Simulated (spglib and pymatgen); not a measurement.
A powder of Cs₃B₁₂H₁₂Br is trigonal.

Simulated powder pattern, Ag Kα, λ = 0.560885 Å (kinematic, ideal powder, no thermal factors, no anomalous dispersion; the 18 strongest lines at most, above 1 %, up to 2θ = 30°):

```
2θ (°)  I/Imax (%)
------  ----------
4.40            28
7.48            71
8.03            20
8.80           100
9.62            32
10.06           32
12.11           43
12.80           38
12.89           20
13.22           17
14.25           11
14.55           23
14.99           21
17.66           14
17.97           13
19.32           27
20.20           21
21.47           20
```

What lattice and cell parameters give these lines?

Centring R, a = b = 10.633 Å, c = 12.014 Å, α = β = 90.00°, γ = 120.00°. Lines: 4.40° (1 0 -1 1), 7.48° (0 2 -2 1), 8.03° (0003), 8.80° (2 0 -2 2), 9.62° (2 1 -3 1), 10.06° (1 1 -2 3), 12.11° (2 2 -4 0), 12.80° (0 2 -2 4), 12.89° (1 3 -4 1), 13.22° (3 0 -3 3)+(0 3 -3 3), 14.25° (4 0 -4 1), 14.55° (2 2 -4 3), 14.99° (0 4 -4 2), 17.66° (4 0 -4 4), 17.97° (1 4 -5 3)+(4 1 -5 3), 19.32° (4 2 -6 2), 20.20° (2 2 -4 6), 21.47° (2 4 -6 4). The structure behind the pattern has space group R-3m, hexagonal axes (No. 166); the lines alone need not fix it.

Coordinates from mp-542819 of the Materials Project (computed, not measured). (spglib and pymatgen; tolerance 0.01 Å.)
